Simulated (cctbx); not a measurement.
**Solving a structure by charge flipping**

Cell a = 4.1380 Å, b = 6.2830 Å, c = 6.6590 Å, α = 90.00°, β = 90.00°, γ = 90.00°; space group Pmm2 (no. 25); content Ba3 Zn1.

The data are simulated with cctbx, not measured: synchrotron X-rays, λ = 0.7749 Å, to d = 0.84 Å, 95 % of the full sphere, strongest reflection 70000 counts, noise from counting, a 4 % proportional error and a noise floor of 8 counts (s.d.); no absorption.

Charge flipping in P1 on plain amplitudes to 0.84 Å, δ = 1.2 σ, 30 % of the reflections treated as weak, 150 cycles:

```text
cycle      R  skewness
    0  0.558     0.35
   12  0.326     5.60
   24  0.236     5.31
   36  0.219     5.10
   48  0.223     4.92
   60  0.218     4.97
   72  0.231     5.15
   84  0.228     5.02
   96  0.215     4.89
  108  0.215     4.97
  120  0.230     4.97
  132  0.230     5.13
  144  0.233     4.90
origin shift          correlation  skewness
 0.263  0.209  0.000      0.835      2.09
 0.289  0.289 -0.000      0.827      3.21
 0.253  0.023  0.000      0.827      1.53
taken: symmetry correlation 0.827, skewness 3.21
peak      x       y       z  mult  height/sigma
Q1    0.0000  0.0000  0.6801    1     13.9
Q2    0.5000  0.0000  0.1886    1     11.8
Q3    0.5000  0.5000  0.8524    1      8.8
Q4    0.0000  0.5000  0.3551    1      6.2
Q5    0.5000  0.2312  0.6045    2      4.4
Q6    0.0000  0.2385  0.1078    2      4.0
Q7    0.5000  0.2601  0.2349    2      3.7
Q8    0.0000  0.4247  0.0247    2      3.7
Q9    0.5000  0.4166  0.5251    2      3.4
```

The origin is taken among those within 0.04 of the best correlation, by the skewness of the map.

It took 0.24 s on 1 thread of Arm Neoverse V2 (shared host), peak memory 0.07 GiB.

Q: Assign the peaks.

Heights go roughly as Z and multiplicities must add up to the content. First model: Q1 = Ba1 (1 in the cell, height 13.9), Q2 = Ba2 (1 in the cell, height 11.8), Q3 = Ba3 (1 in the cell, height 8.8) and Q4 = Zn1 (1 in the cell, height 6.2). Against the true structure, Q1 is Ba, Q2 is Ba, Q3 is Ba and Q4 is Zn; the other peaks are not atoms.

Least squares on F², isotropic:

```text
Rint 0.028, 377 unique reflections to 0.85 A
cycle     R1     wR2    GooF  max shift (A)
   1  0.0714  0.2234   7.125   0.03433
   6  0.0207  0.0702   2.239   0.00086
final R1 0.0207 wR2 0.0702 GooF 2.238  parameters 8  data/parameter 47.1
atom        x        y        z      Ueq    occ   su(xyz)  su(Uiso or U11)
Ba1    0.00000  0.00000  0.68162   0.0185  1.000  0.00009  0.0003
Ba2    0.50000  0.00000  0.19303   0.0179  1.000  0.00010  0.0003
Ba3    0.50000  0.50000  0.84923   0.0163  1.000  0.00014  0.0003
Zn1    0.00000  0.50000  0.34540   0.0214  1.000  0.00038  0.0004
difference map: max 1.41 min -2.19 rms 0.16
Q1    0.5000  0.4145  0.8494    2    1.50  0.54 A from Ba3
Q2    0.0000  0.0863  0.6820    2    0.85  0.54 A from Ba1
Q3    0.0000  0.5000  0.4383    1    0.68  0.62 A from Zn1
Q4    0.5000  0.0000  0.0832    1    0.60  0.73 A from Ba2
Q5    0.2058  0.5000  0.8478    2    0.56  1.22 A from Ba3
```

Anisotropic refinement:

```text
Rint 0.028, 377 unique reflections to 0.85 A
cycle     R1     wR2    GooF  max shift (A)
   1  0.0206  0.0702   2.263   0.01512
   3  0.0131  0.0337   1.087   0.00006
final R1 0.0131 wR2 0.0337 GooF 1.087  parameters 16  data/parameter 23.6
atom        x        y        z      Ueq    occ   su(xyz)  su(Uiso or U11)
Ba1    0.00000  0.00000  0.68167   0.0188  1.000  0.00006  0.0002
Ba2    0.50000  0.00000  0.19288   0.0172  1.000  0.00005  0.0002
Ba3    0.50000  0.50000  0.84863   0.0163  1.000  0.00026  0.0002
Zn1    0.00000  0.50000  0.34783   0.0222  1.000  0.00077  0.0004
Flack x: 0.96(8)
Hooft y: 1.050(102)  Bijvoet pairs: 171
difference map: max 0.33 min -0.33 rms 0.08
Q1    0.5000  0.0000  0.3314    1    0.34  0.92 A from Ba2
Q2    0.5000  0.5000  0.7155    1    0.30  0.89 A from Ba3
Q3    0.5000  0.0000  0.0497    1    0.29  0.95 A from Ba2
Q4    0.3485  0.1055  0.1917    4    0.28  0.91 A from Ba2
Q5    0.0000  0.5000  0.1698    1    0.27  1.19 A from Zn1
Q6    0.0000  0.0000  0.8205    1    0.27  0.92 A from Ba1
```

**Reading.** The refinement ends at R1 = 0.0131, wR2 = 0.0337, GooF = 1.09, with difference density between -0.33 and 0.33 e/Å³. Every site matches the true model in element, within 0.002 Å r.m.s., up to an allowed shift of origin or inversion. Flack x = 0.96 with s.u. 0.08: x is within 3 s.u. of 1: the model is inverted.

True model:

```csv
atom,mult.,x,y,z,Ueq (Å²)
Ba1,1,1/2,1/2,0.8362,0.0186
Ba2,1,0,1/2,0.3249,0.0173
Ba3,1,0,0,0.6690,0.0163
Zn1,1,1/2,0,0.1706,0.0221
```

This is a model crystal, built by substitution and not relaxed, with assumed displacement parameters.

[Middle refinement cycles are left out of these outputs.]

[Logs are printed without paths, hosts, clocks, repeated set-up lines and the standing remarks that a program may print on its own settings, such as how far it seeks lower states.]
